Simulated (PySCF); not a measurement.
C4H6N2, SMILES N#C/C=C\CN. Geometry optimised at PBE-D3(BJ)/def2-SVP. Other conformers were not sampled.

Computed equilibrium geometry at PBE-D3(BJ)/def2-SVP (PySCF confirms it by a frequency run) as Cartesian coordinates in Å (one conformer of several):
```xyz
12

N      2.5252     0.8247    -0.5862
C      1.7791     0.0332    -0.1403
C      0.8930    -0.9384     0.4195
C     -0.4568    -0.8786     0.3003
C     -1.2313     0.1793    -0.4270
N     -2.3807     0.6005     0.3695
H      1.3676    -1.7696     0.9665
H     -1.0668    -1.6613     0.7823
H     -0.5368     0.9917    -0.7570
H     -1.6201    -0.2862    -1.3627
H     -2.9957     1.2034    -0.1894
H     -2.0633     1.1727     1.1622
```
